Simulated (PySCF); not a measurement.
Gas-phase reaction: InF + F₂ ⇌ InF₃

Method: PySCF energies plus ideal-gas RRHO corrections (1 bar). † marks an energy on the PBE0/def2-TZVP geometry and frequencies. CCSD(T) freezes the core. All species are closed-shell singlets. In: scalar-relativistic def2 core potential, no spin-orbit coupling. CCSD(T) isn't extrapolated to the basis-set limit.

r2SCAN/def2-TZVP† gives ΔH°(298 K) = -519 kJ.

### Question
What do PBE0/def2-QZVP†, ωB97X-V/def2-TZVP†, CCSD(T)/def2-SVP† give?

### Answer
PBE0/def2-QZVP†: -513 kJ; ωB97X-V/def2-TZVP†: -528 kJ; CCSD(T)/def2-SVP†: -510 kJ. For scale, ΔH°(298 K) is -519 kJ at this level, -518 kJ at ωB97M-V/def2-TZVP†, and runs from -566 to -301 kJ over the 18 levels computed.
